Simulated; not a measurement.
Subject: the energy of configuration A over configuration B. The value is E(A) − E(B).

Cell A: a supercell of 96 sites of SiO2 (I-42d) with B on a Si site (3 O at 1.37 Å); N on an O site (1 H at 1.02 Å and 2 Si at 1.71 Å); H off the lattice sites (1 O at 0.97 Å); H off the lattice sites (1 N at 1.02 Å); the closest two of these centres are 1.0 Å apart, the farthest 4.3 Å; the host is a cell whose start was taken from, or built on, an entry of a structure database, and that this text hasn't matched to a measured one; spin state with PBE: run without spin, k-point mesh 2×2×2.
```xyz
98
Lattice="10.0592 0.0000 0.0000 0.0000 10.0592 0.0000 0.0000 0.0000 14.7527" Properties=species:S:1:pos:R:3 pbc="T T T"
Si     0.0896    10.0686    14.7449
Si    10.0697     2.5013     1.8631
Si     2.5111     2.5922     3.7445
Si     2.5101     0.0736     5.6055
O      0.5137     1.2558     0.9472
O      3.7727     2.1029     2.8417
O      4.5634     3.7729     0.9516
O      1.2402     2.9830     2.8124
O      2.9557     3.9033     4.6044
O      1.2443     4.7201     6.4203
O      2.0774     1.3845     4.7450
O      3.7480     0.5186     6.5787
Si    -0.0176    10.0787     7.4160
Si    -0.0015     2.5240     9.2552
Si     2.5682     2.4719    11.0615
Si     2.6002    -0.0390    12.9021
O      0.4614     1.2562     8.3496
O      3.7829     1.9689    10.1057
O      4.3032     3.6816     7.9132
O      1.2611     2.9288    10.1988
O      3.0195     3.7339    11.9879
O      1.3343     4.5129    13.9006
O      2.1137     1.2193    11.9999
O      3.9159     0.4099    13.7454
Si     0.0316     4.9929    14.7513
Si    10.1247     7.5871     1.8104
Si     2.5548     7.6658     3.6572
Si     2.4802     5.1979     5.4768
O      0.4311     6.2816     0.9108
O      3.8852     7.1729     2.8650
O      4.6203     8.7901     0.9100
O      1.3922     8.1033     2.6058
O      2.9580     8.9234     4.6124
O      1.2390     9.6236     6.4847
O      1.9752     6.4172     4.5289
O      3.7650     5.7364     6.3297
Si    -0.0199     5.0650     7.3809
Si     9.9599     7.5527     9.2625
Si     2.4386     7.4901    11.0828
Si     2.5547     4.9796    12.9267
O      0.3877     6.3218     8.3241
O      3.6187     7.0179    10.0717
O      4.5048     8.6879     8.2723
O      1.1093     7.9629    10.2679
O      2.9790     8.7424    11.9698
O      1.3929     9.5909    13.9024
O      2.0329     6.2333    12.0318
O      3.8293     5.4683    13.8144
Si     5.1081    10.0559    14.7679
Si     5.0228     2.5267     1.8887
Si     7.5643     2.4991     3.6904
Si     7.5111     0.0366     5.6063
O      5.4584     1.2589     0.9746
O      8.8004     2.0041     2.7541
O      9.6050     3.7589     0.9426
O      6.3009     2.9814     2.7864
O      8.0811     3.7588     4.5837
O      6.2029     4.5313     6.2690
O      7.0777     1.2682     4.6356
O      8.7901     0.5007     6.4975
Si     4.9817    10.0398     7.5139
B      5.0622     1.9888     9.6024
Si     7.4369     2.5132    11.0206
Si     7.6277     0.0394    12.9300
O      5.4129     1.1334     8.5761
O      8.7239     2.1181    10.0984
O      9.6755     3.7802     8.2989
O      6.0605     2.7505    10.1838
O      7.8398     3.8672    11.8234
O      6.3427     4.5512    13.9020
O      7.1179     1.3054    12.0606
O      8.9552     0.4870    13.7514
Si     5.0560     5.0181     0.0287
Si     5.1034     7.5650     1.8622
Si     7.6135     7.5836     3.7040
Si     7.5400     5.0069     5.4771
O      5.4974     6.2715     0.9635
O      8.9464     7.2020     2.8582
O      9.6091     8.8065     0.8653
O      6.4096     8.0363     2.7084
O      7.9473     8.8038     4.7220
O      6.2600     9.7049     6.5644
O      7.1478     6.2703     4.5364
O      8.7165     5.4572     6.5129
Si     4.9530     5.0200     7.2085
Si     4.9529     7.4539     9.2447
Si     7.4531     7.5830    11.1042
Si     7.5307     5.0378    12.9035
N      5.5650     6.1113     8.3726
O      8.6328     7.0825    10.0901
O      9.5638     8.8285     8.3378
O      6.1314     7.9927    10.2471
O      7.9999     8.8603    11.9420
O      6.4454     9.6341    13.9444
O      7.0524     6.3761    12.1139
O      8.8750     5.3889    13.7478
H      4.0109     2.9760     7.3124
H      6.5463     5.9257     8.5823
```

Cell B: a supercell of 96 sites of SiO2 (I-42d) with B on a Si site (2 O at 1.38–1.40 Å and 1 N at 1.44 Å); N on an O site (1 H at 1.02 Å and 1 B at 1.44 Å and 1 Si at 1.71 Å); H off the lattice sites (1 O at 0.97 Å); H off the lattice sites (1 N at 1.02 Å); the closest two of these centres are 1.0 Å apart, the farthest 4.0 Å; the host is a cell whose start was taken from, or built on, an entry of a structure database, and that this text hasn't matched to a measured one; spin state with PBE: run without spin, k-point mesh 2×2×2.
```xyz
98
Lattice="10.0592 0.0000 0.0000 0.0000 10.0592 0.0000 0.0000 0.0000 14.7527" Properties=species:S:1:pos:R:3 pbc="T T T"
Si     0.0200    10.0981     0.0254
Si    10.0684     2.5789     1.8797
Si     2.5435     2.6298     3.7358
Si     2.5288     0.0990     5.5672
O      0.4353     1.3427     0.9092
O      3.7942     2.1297     2.8237
O      4.5705     3.7912     0.9178
O      1.2838     3.0282     2.7881
O      3.0096     3.9102     4.6276
O      1.2534     4.7111     6.4158
O      2.0927     1.4148     4.7214
O      3.7775     0.5225     6.5449
Si    -0.0145    10.0764     7.3702
Si    10.1120     2.5147     9.2395
Si     2.5284     2.4503    11.1537
Si     2.5083    -0.0406    12.9388
O      0.4683     1.2399     8.3221
O      3.8458     1.8904    10.3797
O      4.3822     3.2741     8.1695
O      1.3422     2.9197    10.1430
O      2.9691     3.7344    12.0491
O      1.2417     4.5538    13.8628
O      1.9683     1.2306    12.0754
O      3.8118     0.4341    13.7862
Si    -0.0096     5.0698    14.7641
Si    10.1344     7.6025     1.8423
Si     2.6090     7.6577     3.6943
Si     2.5796     5.1667     5.5783
O      0.4754     6.3706     0.8596
O      3.9050     7.1745     2.8420
O      4.6282     8.8076     0.8979
O      1.3830     8.0497     2.7005
O      3.0166     8.9647     4.5784
O      1.2457     9.6478     6.4289
O      2.1484     6.4434     4.6668
O      3.8076     5.5832     6.5578
Si    -0.0185     5.0525     7.3722
Si     9.9834     7.5581     9.2268
Si     2.4447     7.5115    11.0610
Si     2.4960     5.0138    12.9340
O      0.4005     6.3046     8.3167
O      3.6483     7.0318    10.0808
O      4.4479     8.5678     8.1117
O      1.1447     7.9935    10.2065
O      2.9241     8.7672    11.9837
O      1.3125     9.5666    13.9447
O      2.0143     6.2490    11.9938
O      3.7512     5.5108    13.8444
Si     5.0600    10.0803    -0.0141
Si     5.0328     2.5468     1.8548
Si     7.5383     2.5340     3.7100
Si     7.5341     0.0145     5.5322
O      5.4557     1.2777     0.9351
O      8.8360     2.1006     2.8286
O      9.5883     3.8605     0.9983
O      6.3184     2.9960     2.7410
O      7.9433     3.7749     4.6742
O      6.0456     4.7109     6.2775
O      7.0563     1.2639     4.6072
O      8.7702     0.4970     6.4771
Si     5.0090     9.9072     7.3958
Si     5.0021     2.2509     9.2896
Si     7.5358     2.6058    11.0204
Si     7.5630     0.0932    12.8706
O      5.5044     0.8932     8.5404
O      8.8334     2.1212    10.1664
O      9.6934     3.7611     8.2921
O      6.2773     2.9411    10.0325
O      7.9347     3.9496    11.8416
O      6.2700     4.5970    13.8002
O      7.1073     1.4221    12.0504
O      8.8745     0.4432    13.7644
Si     5.0238     5.0485    14.7458
Si     5.1176     7.5762     1.8369
Si     7.6384     7.5807     3.6715
Si     7.4543     5.0599     5.5399
O      5.5053     6.2902     0.9234
O      8.9410     7.1068     2.8257
O      9.5945     8.8839     0.9952
O      6.4299     8.0340     2.6806
O      8.0534     8.8443     4.6067
O      6.2642     9.5678     6.4189
O      7.1487     6.3359     4.5812
O      8.6814     5.4384     6.5542
B      5.1020     5.4210     7.0212
Si     4.9317     7.3915     9.1413
Si     7.4389     7.6247    11.0243
Si     7.5145     5.1183    12.8908
N      5.5351     6.0735     8.2274
O      8.6723     7.1144    10.0871
O      9.5805     8.8101     8.2729
O      6.1439     7.9449    10.0958
O      7.9106     8.9587    11.8219
O      6.3464     9.6723    13.8336
O      7.0504     6.4472    12.0774
O      8.7917     5.4901    13.8241
H      4.0227     2.8061     7.3975
H      6.4736     5.7901     8.5028
```

All numbers come from an electronic-structure code, plane waves with PAW, the program's default PAW set, cutoff 420 eV, 500 eV for r2SCAN. The structures are at rest with PBE, within the held lattices; other levels are single points on them. HSE06 runs on coarser k-point meshes, mended by the PBE difference between the two meshes. Neutral cells; Fermi-Dirac smearing of at most 0.05 eV in the solids, energies taken to zero width. The lattices are those relaxed with PBE, so at other levels the solids can be strained, which adds to the spread. Larger cells are relaxed from a start prepared with the learned potential CHGNet, on a coarser mesh till forces fall under 0.03 eV/Å, which some starts already meet. A dispersion term (D3(BJ), or D4 for r2SCAN) was computed beside these levels and is taken off wherever the name lacks it. The PAW files were made for PBE and serve at the other functionals too. Space groups of crystals are read within 0.01 Å. Static lattices, no vibrational contributions. Cells are local rest points, mostly with their start's symmetry. No correction for cell size.

**Question.** Estimate the value that r2SCAN returns for this input.

**Answer.** 0.25 eV for A less B, so B lies lower.

**Question.** List the value at the remaining levels and say how far they part.

**Answer.** 
| Functional | value (eV) | less r2SCAN |
|---|---|---|
| PBE | 0.24 | -0.01 |
| HSE06 | 0.24 | -0.01 |

The levels shown span only 0.01 eV, too little to tell them apart.
